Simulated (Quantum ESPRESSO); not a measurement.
Cs₃GaF₆, space group Fm-3m (No. 225):

```
CELL_PARAMETERS angstrom
      0.00000     4.70181     4.70181
      4.70181     0.00000     4.70181
      4.70181     4.70181     0.00000
ATOMIC_POSITIONS crystal
  Cs 0.75000 0.75000 0.75000
  Cs 0.25000 0.25000 0.25000
  Cs 0.50000 0.50000 0.50000
  Ga 0.00000 0.00000 0.00000
  F  0.79707 0.20293 0.20293
  F  0.20293 0.79707 0.79707
  F  0.20293 0.79707 0.20293
  F  0.79707 0.20293 0.79707
  F  0.20293 0.20293 0.79707
  F  0.79707 0.79707 0.20293
```
Geometry: a computed entry of the Materials Project; it was not checked against measured cells. It is Cs3GaF6 in Fm-3m; whether this form has been observed was not checked. Stability against distortions was not tested. Forces on the atoms reach 0.31 eV/Å at this level.

```csv
site,Wyckoff letter,site symmetry
Cs1,c,-43m
Cs2,b,m-3m
Ga,a,m-3m
F,e,4mm
```

Cores are frozen. Against all-electron runs on small test molecules, this scheme's |Vzz| missed by −6 to +4 % (−29 % in KF) on F.

Where does symmetry force the field gradient to vanish or to be axial, and what does the PAW reconstruction of the field gradient on a scalar-relativistic PBE ground state (a modified build of Quantum ESPRESSO, JTH datasets) give?


```json
[
 {"site": "Cs1", "by symmetry": "vanishes (cubic site)", "Vzz (a.u.)": "0", "η_Q": "–"},
 {"site": "Cs2", "by symmetry": "vanishes (cubic site)", "Vzz (a.u.)": "0", "η_Q": "–"},
 {"site": "Ga", "by symmetry": "vanishes (cubic site)", "Vzz (a.u.)": "0", "η_Q": "–"},
 {"site": "F", "by symmetry": "axial, η = 0 (an axis of order 3 or more)", "Vzz (a.u.)": "0.813", "η_Q": "0.00"}
]
```
